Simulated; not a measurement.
Complexes with N (SMILES), at minima found by a random search and relaxed with B3LYP-D3(BJ)/def2-TZVP or GFN2-xTB; rigid monomers, counterpoise for basis-set methods; #1 marks a second minimum. Elements past Kr take the def2 small-core potentials, without spin–orbit coupling.

Comparison levels: MP2/CBS(aug-cc-pV(D+d)Z, aug-cc-pV(T+d)Z) + ΔCCSD(T)/aug-cc-pV(D+d)Z for O[SiH2]O ··· N; MP2/CBS(aug-cc-pV(T+d)Z, aug-cc-pV(Q+d)Z) + ΔCCSD(T)/aug-cc-pV(D+d)Z for [F][AlH][F] ··· N; MP2/CBS(aug-cc-pVDZ, aug-cc-pVTZ) + ΔCCSD(T)/aug-cc-pVDZ for [OH][GeH2][F] ··· N; MP2/CBS(aug-cc-pVTZ, aug-cc-pVQZ) + ΔCCSD(T)/aug-cc-pVDZ for [OH][GaH2] ··· N, BBr ··· N; MP2/CBS(def2-SVPD, def2-TZVPPD) + ΔCCSD(T)/def2-SVPD for C[O][SnH3] ··· N; MP2/CBS(def2-TZVPPD, def2-QZVPPD) + ΔCCSD(T)/def2-SVPD for [F][InH][Cl] ··· N; MP2/CBS(def2-TZVPPD, def2-QZVPPD) + ΔCCSD(T)/def2-TZVPPD for [InH3] ··· N. Frozen inner cores. CBS: X⁻³ on the correlation energy. It has limits of its own.

Programs: unnamed code, PySCF. Each number belongs to the level named with it.

| system | B2PLYP-D3(BJ)/def2-TZVPPD | wB97M-V/def2-TZVPPD | BLYP-D3(BJ)/def2-TZVPPD | revPBE/def2-TZVPPD | comparison level |
|---|---|---|---|---|---|
| [F][AlH][F] ··· N | -39.20 | -39.83 | -35.74 | -32.62 | -40.15 |
| O[SiH2]O ··· N | -9.49 | -9.41 | -9.64 | -7.47 | -9.25 |
| [InH3] ··· N | -19.81 | -20.89 | -18.47 | -15.46 | [?] |
| [OH][GaH2] ··· N | -6.68 | -6.56 | -7.05 | -4.98 | -6.58 |
| BBr ··· N | -47.69 | -49.89 | -43.86 | -42.45 | [?] |
| [F][InH][Cl] ··· N | -29.52 | -31.44 | -26.29 | -22.52 | -29.56 |
| C[O][SnH3] ··· N | -8.69 | -9.53 | -7.98 | -4.19 | -8.87 |
| [OH][GeH2][F] ··· N | -12.89 | -13.71 | -11.59 | -8.33 | -13.76 |

Values are the interaction energy in kcal/mol. Some entries are withheld; supply them.


- [InH3] ··· N, comparison level: -19.83
- BBr ··· N, comparison level: -48.85
